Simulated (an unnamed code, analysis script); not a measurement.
# Easy axis and orbital moments of EuAg4Sb2, part 2 of 2

Which way do the moments of EuAg4Sb2 point, and how firm is the answer?

unnamed code; PBEsol with U = 6 eV on Eu f (ortho-atomic projectors), PAW set soft_1 (files made for PBE).

So far. Step 2 (Starting state): The run ends ferromagnetic, with a net moment of 7.06 μB a cell. With one Eu atom carrying the moment, parallel order of its images is forced by the cell, not found. Step 3 (The same state on a denser mesh): The run ends ferromagnetic, with a net moment of 7.03 μB a cell, against 7.06 μB on the first mesh.

### Step 4. Moments along [001], mesh 7×7×7

Level of this step: unnamed-code DFT on spinors with self-consistent spin-orbit coupling, moments typed along an axis; PBEsol+U, PAW set soft_1; PAW set soft_1 (unnamed code).

Spin–orbit coupling ties the moments to the lattice. One self-consistent run is made for each direction, alike in all else, and the energies are subtracted.

Input file input.yaml:

```yaml
crystal:
  lattice:
    - [2.36195, 1.3636724683, 8.2296666667]
    - [-2.36195, 1.3636724683, 8.2296666667]
    - [0.0, -2.7273449366, 8.2296666667]
  atoms:
    - { symbol: Eu, position: [0.0, 0.0, 0.0], spin: 6.94, spin_axis: [0.0, 0.0, 1.0] }
    - { symbol: Ag, position: [0.14196, 0.14196, 0.14196] }
    - { symbol: Ag, position: [0.85804, 0.85804, 0.85804] }
    - { symbol: Ag, position: [0.43411, 0.43411, 0.43411] }
    - { symbol: Ag, position: [0.56589, 0.56589, 0.56589] }
    - { symbol: Sb, position: [0.25634, 0.25634, 0.25634] }
    - { symbol: Sb, position: [0.74366, 0.74366, 0.74366] }
kpoints:
  mp_grid: { grid: [7, 7, 7] }
hamiltonian:
  xc: pbesol
  hubbard:
    projectors: ortho-atomic
    sites: [{ species: Eu, l: f, u_eff: 6.0 }]
  pseudopotentials: { kind: paw_fr, paw: { folder: soft_1 }, xc_functional: pbe }
scf:
  occupations: { method: fermi_dirac, width: 0.05 }
  max_iter: 120
  convergence: { dr2_threshold: 1.0e-08 }
basis:
  ecutwfc: 420.0
magnetization:
  noncollinear: true
  spin_orbit: true
output:
  hubbard: { sites: [{ species: Ag, l: d }, { species: Eu, l: f }] }
  write_density: true
  write_potential: true
  elf: true
  volumetric_format: npy
```

Run with:

```console
> dft run input.yaml --threads 2 --pin off --max-ram 5632MiB --backend cpu --events-out ev --progress --plain --runs-dir out
```

Numbers of over 12 decimals in the logs are rounded to 6 here.

What it wrote:

```text
[...]
Crystal: 7 atoms, lattice volume = 159.043 Å³
Basis set: ecut = 420 eV, 3105 PW (Γ), FFT grids on a1−a2, a2, −a2+a3
Bands: 148, of which v1, the nominal top of the filled ones, is band 123 counted from 1 (122 counted from 0)
Symmetry: 6 space group operations + 6 with time reversal
[...]
k-points: 44 of 343 (time reversal used)
Projection manifold: j_resolved (fully-relativistic pseudo-atomic orbitals)
[...]
Starting moments: Σ|m| = 6.94 μB on 1 of 7 sites
[...]
SCF iter   1: F=—  HF=-51596.076431 eV  |F-HF|=—  |Δ(HF+E_count)|=         —  Δρ=2.54e-1  dr2=1.74e1  dr2_m=2.36e1  ethr=3.10e-3  |M|=7.31e0 ∫|m|=7.77e0 μB  |m|>n=0.0e0 m-floor=0.0e0 τ_xc=5.8e-15 mc-row=0.0e0  β_m=1.00  ⟨swp⟩=7.0  Hψ=31098  notcnv=0  defer=126
[...]
spin=Noncollinear: Kerker preconditioning applied to the charge; magnetization (m_x, m_y, m_z) channels mix plain (no charge-response kernel on spin).
SCF iter   2: F=—  HF=-51588.544082 eV  |F-HF|=—  |Δ(HF+E_count)|=    7.53e0  Δρ=3.88e-2  dr2=5.46e0  dr2_m=4.29e-1  ethr=3.10e-3  |M|=7.11e0 ∫|m|=7.44e0 μB  |m|>n=1.1e-3 m-floor=1.1e-3 τ_xc=1.8e-4 mc-row=1.1e-3  β_m=1.00  ⟨swp⟩=3.0  Hψ=16280  notcnv=0  defer=689
[...]
SCF iter   5: F=—  HF=-51594.085726 eV  |F-HF|=—  |Δ(HF+E_count)|=    1.73e0  Δρ=4.62e-3  dr2=2.79e-2  dr2_m=7.79e-3  ethr=1.19e-4  |M|=7.03e0 ∫|m|=7.20e0 μB  |m|>n=1.6e-5 m-floor=1.6e-5 τ_xc=3.6e-4 mc-row=1.6e-5  β_m=0.30  ⟨swp⟩=2.4  Hψ=11997  notcnv=0  defer=677
[...]
spin-set hold released at iteration 5 (site moments contracting): the magnetisation degrees of freedom join the quasi-Newton model from the next iteration; the mixer history was flushed
SCF iter   6: F=—  HF=-51594.678182 eV  |F-HF|=—  |Δ(HF+E_count)|=   5.92e-1  Δρ=5.26e-3  dr2=1.71e-2  dr2_m=1.01e-2  ethr=2.27e-5  |M|=7.03e0 ∫|m|=7.20e0 μB  |m|>n=0.0e0 m-floor=0.0e0 τ_xc=3.3e-4 mc-row=0.0e0  β_m=0.61  ⟨swp⟩=3.0  Hψ=10447  notcnv=0  defer=677
[...]
SCF iter  17: F=-51595.321970 eV  HF=-51595.321970 eV  |F-HF|=2.40e-10  |Δ(HF+E_count)|=  2.26e-10  Δρ=3.46e-7  dr2=4.47e-10  dr2_m=2.51e-11  ethr=2.59e-12  |M|=7.02e0 ∫|m|=7.17e0 μB  |m|>n=0.0e0 m-floor=0.0e0 τ_xc=3.2e-4 mc-row=0.0e0  ⟨swp⟩=2.0  Hψ=20401  notcnv=0
SCF 1 converged in 17 iterations: F = -51595.321970 eV  dr2 = 4.47e-10
[...]
SCF converged after 17 iterations
an eigenvalue changed by more than its tolerance at an iteration that met the thresholds in force, so the SCF went on 1 time: the last check found none over its tolerance
Magnetization: |M| = 7.0177 μB,  M = (+0.0000, -0.0000, +7.0177) μB
Absolute magnetization: 7.1750 μB (∫|m|, with the PAW one-centre terms)
  site 0: m = (-0.0000, -0.0000, +6.8993) μB, |m| = 6.8993 μB  (R = 1.37 Å)
  site 1: m = (-0.0000, +0.0000, -0.0021) μB, |m| = 0.0021 μB  (R = 1.16 Å)
  site 2: m = (+0.0000, -0.0000, -0.0021) μB, |m| = 0.0021 μB  (R = 1.16 Å)
  site 3: m = (-0.0000, -0.0000, -0.0049) μB, |m| = 0.0049 μB  (R = 1.15 Å)
  site 4: m = (+0.0000, -0.0000, -0.0049) μB, |m| = 0.0049 μB  (R = 1.15 Å)
  site 5: m = (+0.0000, -0.0000, -0.0178) μB, |m| = 0.0178 μB  (R = 1.15 Å)
  site 6: m = (-0.0000, +0.0000, -0.0178) μB, |m| = 0.0178 μB  (R = 1.15 Å)
Free energy (F): -51595.321970 eV
[...]
Internal energy: -51595.311457 eV  (E = F + TS)
E sigma→0 (E₀):  -51595.316714 eV
Entropy (-TS):   -0.010513 eV (-1.502 meV/atom)
Fermi energy:    13.704844 eV
[...]
--- Hubbard shell moments (per corrected site; Tr N, ν in electrons; μ in μ_B) ---
  shell 0: Tr N=6.9630  μ_S=(-0.0000, -0.0000, +6.9079)  μ_L=(+0.0000, +0.0000, +0.0078)  μ=(+0.0000, -0.0000, +6.9156)  ν=0.1932 along (-0.000, -0.000, +1.000)
--- Band table (eV; the first three rows and the last of 44) ---
  k-point 0: bands = [... 119 lower, 13.7035, 13.8266, 14.0419, 14.1907, 14.4022, 14.5362, 14.8060, 14.8580, ... 21 higher]
  k-point 1: bands = [... 119 lower, 13.4038, 13.5033, 13.7226, 13.7380, 14.5613, 14.7043, 14.8544, 14.9645, ... 21 higher]
  k-point 2: bands = [... 119 lower, 12.6241, 12.7171, 13.2367, 13.2613, 14.3827, 14.5899, 15.0356, 15.1896, ... 21 higher]
  k-point 43: bands = [... 119 lower, 12.9961, 13.0925, 13.5246, 13.5528, 14.6909, 14.8344, 15.0533, 15.2056, ... 21 higher]
Occupation matrices written to <dir>
--- Occupation matrices: 5 shells (run DFT+U table (ortho-atomic); ε = 3.95e-4) ---
  Eu0 f_4F: site group D3d (-3m)
  Eu0 f_4F spinor Tr n = 6.9630  λ = 0.000 0.001 0.001 0.001 0.002 0.002 0.002 0.990 0.991 0.992 0.994 0.995 0.996 0.996  [2× x(x2-3y2) 0.50 E1/2u(1.00) | 2× xz2 0.49 E1/2u(0.50) | 3× z(x2-y2) 0.32 E1/2u(0.67) | z(x2-y2) 0.48 E1/2u(1.00) | 2× z3 0.29 E1/2u(0.50) | y(3x2-y2) 0.40 E1/2u(1.00) | 3× xz2 0.31 E1/2u(0.67)]
  Ag1 d_4D: site group C3v (3m)
  Ag1 d_4D spinor Tr n = 9.8525  λ = 0.972 0.974 0.985 0.985 0.987 0.987 0.991 0.991 0.991 0.991  [z2 0.99 E1/2(1.00) | z2 0.99 E1/2(1.00) | x2-y2 0.43 E1/2(1.00) | x2-y2 0.43 E1/2(1.00) | 2× x2-y2 0.29 E3/2(1.00) | 4× xz 0.36 E1/2(0.50)]
  Ag2 d_4D: site group C3v (3m)
[...]
Ag3 d_4D: site group C3v (3m)
  Ag3 d_4D spinor Tr n = 9.8225  λ = 0.972 0.973 0.975 0.975 0.983 0.984 0.990 0.990 0.990 0.991  [2× x2-y2 0.45 E1/2(1.00) | 2× x2-y2 0.42 E3/2(1.00) | 2× z2 0.96 E1/2(1.00) | xz 0.42 E3/2(1.00) | 2× xz 0.43 E1/2(0.50) | xz 0.44 E1/2(1.00)]
  Ag4 d_4D: site group C3v (3m)
[...]
Tr n, λ and their labels are of the run-group-symmetrised matrices; stabiliser: 12 of 24 elements of G0×{1,Θ} (closed), max defect 5.4e-15 at τ = 8.4e-5
```

Wall time 8.9 min (2 threads of Arm Neoverse V1, shared host); peak memory 3 GiB; 18 min of CPU time.

It ends ferromagnetic, with 6.90 μB on the largest site. The orbital moment of Eu no. 1 has a size of 0.0078 μB.

Orbital moment of the d or f shell by atom:

```csv
atom,x (μB),y (μB),z (μB),size
Eu1,0.0000,0.0000,0.0078,0.0078
Ag2,0.0000,0.0000,-0.0002,0.0002
Ag3,0.0000,0.0000,-0.0002,0.0002
Ag4,0.0000,0.0000,-0.0003,0.0003
Ag5,0.0000,0.0000,-0.0003,0.0003
```

### Step 5. Moments along [100], mesh 7×7×7

Changes to input.yaml since step 4:

```diff
@@ -6,3 +6,3 @@
   atoms:
-    - { symbol: Eu, position: [0.0, 0.0, 0.0], spin: 6.94, spin_axis: [0.0, 0.0, 1.0] }
+    - { symbol: Eu, position: [0.0, 0.0, 0.0], spin: 6.94, spin_axis: [1.0, 0.0, 0.0] }
     - { symbol: Ag, position: [0.14196, 0.14196, 0.14196] }
@@ -32,5 +32 @@
   hubbard: { sites: [{ species: Ag, l: d }, { species: Eu, l: f }] }
-  write_density: true
-  write_potential: true
-  elf: true
-  volumetric_format: npy
```

What it wrote:

```text
[...]
Crystal: 7 atoms, lattice volume = 159.043 Å³
Basis set: ecut = 420 eV, 3105 PW (Γ), FFT grids on a1−a3, a2−a3, a3
Bands: 148, of which v1, the nominal top of the filled ones, is band 123 counted from 1 (122 counted from 0)
Symmetry: 4 space group operations
[...]
k-points: 100 of 343
Projection manifold: j_resolved (fully-relativistic pseudo-atomic orbitals)
[...]
Occupation matrices written to <dir>
--- Occupation matrices: 5 shells (run DFT+U table (ortho-atomic); ε = 3.94e-4) ---
  Eu0 f_4F: site group D3d (-3m)
[...]
Ag1 d_4D: site group C3v (3m)
[...]
Ag2 d_4D: site group C3v (3m)
[...]
Ag3 d_4D: site group C3v (3m)
[...]
Ag4 d_4D: site group C3v (3m)
[...]
[key lines of the parts left out:]
SCF converged after 17 iterations
Magnetization: |M| = 7.0184 μB,  M = (+7.0184, +0.0000, +0.0000) μB
Free energy (F): -51595.321914 eV
Fermi energy:    13.704151 eV
```

The job ended after 20 min (2 threads; peak memory 5 GiB; 40 min of CPU time).

It ends ferromagnetic, with 6.90 μB on the largest site. The orbital moment of Eu no. 1 has a size of 0.0081 μB.

### Step 6. Moments along [120], mesh 7×7×7

Changes to input.yaml since step 5:

```diff
@@ -6,3 +6,3 @@
   atoms:
-    - { symbol: Eu, position: [0.0, 0.0, 0.0], spin: 6.94, spin_axis: [1.0, 0.0, 0.0] }
+    - { symbol: Eu, position: [0.0, 0.0, 0.0], spin: 6.94, spin_axis: [0.0, 1.0, 0.0] }
     - { symbol: Ag, position: [0.14196, 0.14196, 0.14196] }
```

What it wrote:

```text
[...]
Crystal: 7 atoms, lattice volume = 159.043 Å³
Basis set: ecut = 420 eV, 3105 PW (Γ), FFT grids on a1−a3, a2−a3, a3
Bands: 148, of which v1, the nominal top of the filled ones, is band 123 counted from 1 (122 counted from 0)
Symmetry: 2 space group operations + 2 with time reversal
[...]
k-points: 100 of 343 (time reversal used)
[...]
Occupation matrices written to <dir>
--- Occupation matrices: 5 shells (run DFT+U table (ortho-atomic); ε = 4.06e-4) ---
  Eu0 f_4F: site group D3d (-3m)
[...]
Ag1 d_4D: site group C3v (3m)
[...]
Ag2 d_4D: site group C3v (3m)
[...]
Ag3 d_4D: site group C3v (3m)
[...]
Ag4 d_4D: site group C3v (3m)
[...]
[key lines of the parts left out:]
SCF converged after 17 iterations
Magnetization: |M| = 7.0184 μB,  M = (-0.0000, +7.0184, +0.0001) μB
Free energy (F): -51595.321914 eV
Fermi energy:    13.704150 eV
```

Run time: 19 min. Hardware: 2 threads; peak memory 5 GiB.

It ends ferromagnetic, with 6.90 μB on the largest site. The orbital moment of Eu no. 1 has a size of 0.0081 μB.

### Step 7. Moments along [001], mesh 10×10×10

The anisotropy is a small difference of large sums over k, so the mesh is changed to 10×10×10.

Changes to input.yaml since step 6:

```diff
@@ -6,3 +6,3 @@
   atoms:
-    - { symbol: Eu, position: [0.0, 0.0, 0.0], spin: 6.94, spin_axis: [0.0, 1.0, 0.0] }
+    - { symbol: Eu, position: [0.0, 0.0, 0.0], spin: 6.94, spin_axis: [0.0, 0.0, 1.0] }
     - { symbol: Ag, position: [0.14196, 0.14196, 0.14196] }
@@ -14,3 +14,3 @@
 kpoints:
-  mp_grid: { grid: [7, 7, 7] }
+  mp_grid: { grid: [10, 10, 10] }
 hamiltonian:
```

Run with:

```console
> dft run input.yaml --threads 4 --pin off --max-ram 11264MiB --backend cpu --events-out ev --progress --plain --runs-dir out
```

What it wrote:

```text
[...]
Crystal: 7 atoms, lattice volume = 159.043 Å³
Basis set: ecut = 420 eV, 3105 PW (Γ), FFT grids on a1−a3, a2−a3, a3
Bands: 148, of which v1, the nominal top of the filled ones, is band 123 counted from 1 (122 counted from 0)
Symmetry: 6 space group operations + 6 with time reversal
[...]
k-points: 116 of 1000 (time reversal used)
[...]
Ag1 d_4D: site group C3v (3m)
[...]
Ag2 d_4D: site group C3v (3m)
[...]
Ag3 d_4D: site group C3v (3m)
  Ag3 d_4D spinor Tr n = 9.8226  λ = 0.972 0.973 0.975 0.975 0.983 0.984 0.989 0.990 0.990 0.991  [x2-y2 0.46 E1/2(1.00) | x2-y2 0.45 E1/2(1.00) | 2× x2-y2 0.42 E3/2(1.00) | 2× z2 0.96 E1/2(1.00) | xz 0.42 E3/2(1.00) | 2× xz 0.43 E1/2(0.50) | xz 0.44 E1/2(1.00)]
  Ag4 d_4D: site group C3v (3m)
[...]
[key lines of the parts left out:]
SCF converged after 17 iterations
Magnetization: |M| = 6.9926 μB,  M = (+0.0000, -0.0000, +6.9926) μB
Free energy (F): -51595.330621 eV
Fermi energy:    13.667810 eV
```

Wall time 12 min (4 threads); peak memory 6.5 GiB; 46 min of CPU time.

It ends ferromagnetic, with 6.90 μB on the largest site. The orbital moment of Eu no. 1 has a size of 0.0080 μB.

### Step 8. Moments along [120], mesh 10×10×10

Changes to input.yaml since step 7:

```diff
@@ -6,3 +6,3 @@
   atoms:
-    - { symbol: Eu, position: [0.0, 0.0, 0.0], spin: 6.94, spin_axis: [0.0, 0.0, 1.0] }
+    - { symbol: Eu, position: [0.0, 0.0, 0.0], spin: 6.94, spin_axis: [0.0, 1.0, 0.0] }
     - { symbol: Ag, position: [0.14196, 0.14196, 0.14196] }
```

What it wrote:

```text
basis.fft_grid_basis auto: the FFT boxes are laid along the combinations [[1, 0, -1], [0, 1, -1], [0, 0, 1]] of the cell's own vectors, 4.724, 4.724 and 8.670 Å long. The dense box has 32×32×60 points. Along the cell's own vectors, as sized, it would have 60×60×60, 3.52 times as many. basis.fft_grid_basis: typed keeps the cell's own vectors: state it where this run's energies or levels are differenced outside the engine with another run's, or held beside a run that keeps those vectors.
Engine: dft, aarch64-unknown-linux-gnu
Pseudopotentials: kind: paw_fr
[...]
SCF iter  16: F=-51595.330718 eV  HF=-51595.330718 eV  |F-HF|=4.10e-9  |Δ(HF+E_count)|=   1.46e-8  Δρ=1.49e-6  dr2=3.17e-9  dr2_m=9.20e-10  ethr=8.13e-12  |M|=6.99e0 ∫|m|=7.16e0 μB  |m|>n=0.0e0 m-floor=0.0e0 τ_xc=3.0e-4 mc-row=0.0e0  β_m=0.96  ⟨swp⟩=13.8  Hψ=278567  notcnv=0
iter 17 met the thresholds in force, and the SCF goes on: an eigenvalue changes by 11.08 meV, over its tolerance of 3.16 meV (output.eigenvalues, Limitations)
SCF iter  17: F=-51595.330718 eV  HF=-51595.330718 eV  |F-HF|=2.47e-10  |Δ(HF+E_count)|=  6.55e-11  Δρ=3.39e-7  dr2=4.22e-10  dr2_m=3.12e-11  ethr=2.58e-12  |M|=6.99e0 ∫|m|=7.16e0 μB  |m|>n=0.0e0 m-floor=0.0e0 τ_xc=3.0e-4 mc-row=0.0e0  β_m=0.98  ⟨swp⟩=2.0  Hψ=128456  notcnv=0
```

Wall time 27 min (4 threads); peak memory 11 GiB.

The run was cut off at the time left to it in the session, and no result is taken from it.

The spin–orbit runs not shown (2) differ from those above in the direction alone.

### Step 9. Side runs that gave no result

| changed | outcome |
| --- | --- |
| none (memory cap of the command) | refused or stopped by the program |

### Step 10. The ladder

Directions (Cartesian, up to a sign that does not matter): [001] = (0, 0, 1); [100] = (1, 0, 0); [120] = (0, 1, 0); 45 degrees from [001] = (0.707, 0, 0.707).

Energies by direction:

```
         method           basis      mesh  smearing (eV)  E [001] (meV/cell)  E [100] (meV/cell)  E [120] (meV/cell)  E 45 degrees from [001] (meV/cell)  cost of the runs that converged (core minutes)
self-consistent  PAW set soft_1     7x7x7           0.05                   0              0.0559              0.0559                              0.0275                                           164.8
self-consistent  PAW set soft_1  10x10x10           0.05                   0             -0.0971                   -                                   -                                           162.6
```

Atoms are numbered from 1 in the order of the input (the log counts from 0); those that repeat these sizes, with either sign, are left out. Spin and orbital moments of the d and f shells:

| method | basis | mesh | direction | atom | shell spin along it (μB) | orbital moment along it (μB) |
| --- | --- | --- | --- | --- | --- | --- |
| self-consistent | PAW set soft_1 | 7x7x7 | [001] | Eu no. 1 | 6.908 | 0.0078 |
| self-consistent | PAW set soft_1 | 7x7x7 | [100] | Eu no. 1 | 6.908 | 0.0081 |
| self-consistent | PAW set soft_1 | 7x7x7 | [120] | Eu no. 1 | 6.908 | 0.0081 |
| self-consistent | PAW set soft_1 | 7x7x7 | 45 degrees from [001] | Eu no. 1 | 6.908 | 0.0079 |
| self-consistent | PAW set soft_1 | 10x10x10 | [001] | Eu no. 1 | 6.908 | 0.008 |
| self-consistent | PAW set soft_1 | 10x10x10 | [100] | Eu no. 1 | 6.908 | 0.0078 |

### Step 11. Summary of results

```yaml
easy_direction_among_those_tried_spin_orbit_part: not resolved
lowest_direction_with_point_dipoles_added: [100] and [120]
hardest_less_easiest_direction_mesh_7x7x7: 0.0559 meV a cell of 7 atoms
orbital_moment_of_eu_no_1_along_its_axis_moments_001: 0.0078 μB
```

In words: The easy direction is not settled; the one level with all directions favours [001], by 0.0559 meV a cell against the hardest one tried, on the mesh 7x7x7. With dipole terms, estimated below, «[100]» and «[120]» becomes the lowest. On Eu no. 1 the orbital moment's part along the typed axis, for moments [001], is parallel to the spin, 0.11 % of it. The computed spin is that inside the atom's sphere, and the spin state or order of the run can differ from the sample's. Where the measured value is a saturation moment an atom, the cell's net moment is the closer match: 7.03 μB a magnetic atom. Under a U each direction can settle in its own orbital filling, and a small difference of fillings would enter these energies unseen. Magnetic dipole terms are not in these energies. Point dipoles of the size of the site spins, for a spherical sample, add -0.100 meV for «[100]», -0.100 meV for «[120]» and -0.050 meV for «45 degrees from [001]» against «[001]», which makes «[100]» and «[120]» the lowest. All of this holds for the ferromagnetic order, the only one run; whether the real compound orders so is not tested. Energies are free energies at a smearing of 0.05 eV, and with partly filled levels differences shift, at times strongly, as the smearing goes to zero.

Comparison with the measured values:

```
        quantity  measured  spin moment (collinear run)  spin plus orbital moment (spin–orbit run)
moment (Eu) (μB)       6.9                6.94 (+0.6 %)                              6.90 (+0.1 %)
```

Measured values from arxiv:2406.18252 (2024).

How well it matches: For the moment, of the levels listed nearest comes spin plus orbital moment (spin–orbit run) (+0.1 %) and farthest spin moment (collinear run) (+0.6 %). No cell relaxation is part of this session.

[Logs and program files are shortened in this print: banners, set-up blocks, solver, clock and traceback lines can be left out without a mark of their own.]

[Logs are printed without paths, hosts, clocks, repeated set-up lines and the standing remarks that a program may print on its own settings, such as how far it seeks lower states.]

[Hosts, paths, dates, database ids (printed as entryN), source tags and the programs' standing remarks are cut or masked in the printed files.]
